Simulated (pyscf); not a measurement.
Thermochemistry of product channels of F–Al (SMILES [F][Al]) [singlet] + H₂O (SMILES O) on the singlet surface, in kJ/mol, from ωB97M-D3(BJ)/def2-TZVP energies (ideal gas, 1 atm, RRHO with modes under 100 cm⁻¹ raised to 100, one conformer, R ln 2 for rigid chiral ones). Structures and frequencies: ωB97X-D3(BJ)/def2-SVP in PySCF.

| products | ΔE | ΔH(298 K) | ΔG(298 K) | ΔG(600 K) |
|---|---|---|---|---|
| HO–AlH–F (SMILES [OH][AlH][F]) | -181.6 | -187.1 | -149.2 | -111.4 |
| HO–Al (SMILES [OH][Al]) [singlet] + HF (SMILES F) | +61.9 | +59.3 | +60.5 | +60.6 |
| O=Al–F (SMILES [O]=[Al][F]) + H₂ (SMILES [H][H]) | +111.2 | +92.2 | +100.9 | +108.1 |

These are energies of the channels, which say nothing of barriers.
